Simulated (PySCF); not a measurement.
Gas-phase reaction: Ge3H8 + 2 H2 → 3 GeH4

Computed with PySCF and rigid-rotor harmonic-oscillator thermochemistry at 1 bar. † marks an energy on the PBE0/def2-TZVP geometry and frequencies; other levels use their own. MP2 freezes the core. 6-31G* has spherical d functions here. All species are closed-shell singlets. B3LYP is the form with VWN-RPA correlation. Ge: all electrons, no relativistic terms. MP2 isn't extrapolated to the basis-set limit; its ΔH°(298 K) is 12.9 kJ in def2-SVP and 44.7 kJ in def2-TZVPP. The harmonic model lacks anharmonicity and excited electronic states, which grow with temperature; levels with a mode under 35 cm⁻¹ are left out. Internal rotation in Ge3H8 is treated as a harmonic vibration of one conformer, which makes the entropy rough.

| level | ΔE electronic, kJ | ΔH°(298 K), kJ | ΔS°(298 K), J/K | ΔG°(1000 K), kJ |
|---|---|---|---|---|
| B3LYP/6-31G* | 18 | 25 | 2 | 43 |
| B3LYP/def2-TZVP† | 11 | 19 | 4 | 35 |
| BLYP/def2-TZVP† | 17 | 25 | 4 | 40 |
| HF/6-31G* | -24 | -16 | 8 | -2 |
| MP2/def2-SVP† | 5 | 13 | 4 | 29 |
| PBE/def2-SVP | 15 | 22 | 2 | 41 |
| PBE0/def2-QZVP† | 21 | 29 | 4 | 45 |
| PBE0/def2-TZVP | 24 | 31 | 4 | 47 |
| r2SCAN/def2-TZVP† | 32 | 39 | 4 | 55 |
| ωB97M-V/def2-TZVP† | 22 | 29 | 4 | 45 |
ΔH° is lowest at HF/6-31G* and highest at r2SCAN/def2-TZVP†. No reference value is set beside these.
